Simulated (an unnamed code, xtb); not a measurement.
Pulling on the O3–H4 bond in BH3OSe (SMILES OB[SeH]) (multiplicity 1 held, fragments rigid). Energies count from the point at 0.963 Å.
Geometry at that point (charge 0, multiplicity 1):
```json
[
 {"atom": "B", "x (Å)": "-0.6377", "y (Å)": "0.6443", "z (Å)": "-0.8627"},
 {"atom": "H", "x (Å)": "-1.3256", "y (Å)": "0.1746", "z (Å)": "-1.7107"},
 {"atom": "O", "x (Å)": "-0.5168", "y (Å)": "1.9878", "z (Å)": "-0.8030"},
 {"atom": "H", "x (Å)": "0.0495", "y (Å)": "2.3262", "z (Å)": "-0.1015"},
 {"atom": "Se", "x (Å)": "0.2254", "y (Å)": "-0.6459", "z (Å)": "0.3345"},
 {"atom": "H", "x (Å)": "0.9366", "y (Å)": "0.3349", "z (Å)": "1.1763"}
]
```

Unrestricted levels (U-) break spin symmetry where that is lower. Active spaces are followed from a long bond inwards. Levels need not reach the same state.

Correlated levels freeze the cores. Filled d and f shells under p-block atoms count as core.

The values were computed with the unnamed code (Gaussian orbitals); xtb for the GFN methods. Each number belongs to the level named beside it. The GFN methods have no spin term and hold the electronic entropy of 300 K.

Energies in kJ/mol.

| R (Å) | GFN2-xTB | U-MP2/cc-pVTZ | U-CCSD/cc-pVTZ | CASSCF(4,3)/cc-pVTZ | FIC-MRCISD on CASSCF(4,3)/cc-pVTZ | FIC-MRCISD+Q on CASSCF(4,3)/cc-pVTZ |
|---|---|---|---|---|---|---|
| 0.770 | [?] | 148 | 144 | 144 | 143 | 145 |
| 0.867 | 24 | 28 | 26 | 26 | 26 | 27 |
| 0.963 | 0 | 0 | 0 | 0 | 0 | 0 |
| 1.059 | 17 | 20 | 21 | 20 | 22 | 21 |
| 1.156 | 51 | 63 | 66 | 63 | 66 | 65 |
| 1.300 | [?] | 146 | 150 | 141 | 149 | 147 |
| 1.444 | 181 | 290 | 235 | 216 | 231 | 229 |
| 1.685 | 278 | 438 | 359 | 313 | 340 | 339 |
| 1.926 | [?] | 479 | 430 | 369 | 407 | 407 |
| 2.215 | 411 | 491 | 455 | 399 | 444 | 447 |
| 2.600 | 457 | 494 | 461 | 411 | 461 | 464 |
| 3.082 | 485 | 495 | 461 | 414 | 466 | 469 |

Some entries are withheld; supply them.


- 0.770, GFN2-xTB: 136
- 1.926, GFN2-xTB: 351
- 1.300, GFN2-xTB: 115

Doubts at one or more of the structures used: a spin-contaminated determinant (U-MP2/cc-pVTZ, U-CCSD/cc-pVTZ); T1 above 0.05 (U-CCSD/cc-pVTZ); the program's own flag: other amplitudes (U-CCSD/cc-pVTZ); active orbitals that take no part (CASSCF(4,3)/cc-pVTZ, FIC-MRCISD on CASSCF(4,3)/cc-pVTZ, FIC-MRCISD+Q on CASSCF(4,3)/cc-pVTZ).

The unnamed code is a program for electronic structure.
